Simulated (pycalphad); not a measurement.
Phase fractions of Zn-32.4Sn (at.%)

Computed with pycalphad from the COST 507 light-alloy database (1999), at 1 atm. The data set is of 1999 and partly superseded. Amounts are mole fractions of atoms.

```csv
T (°C),LIQUID,HCP_ZN,BCT_A5
367,1.000,-,-
327,0.606,0.394,-
287,0.484,0.516,-
247,0.419,0.581,-
207,0.380,0.620,-
167,-,0.675,0.325
127,-,0.675,0.325
87,-,0.675,0.325
47,-,0.675,0.325
```

HCP_ZN is hcp (Zn); BCT_A5 is bct (Sn).
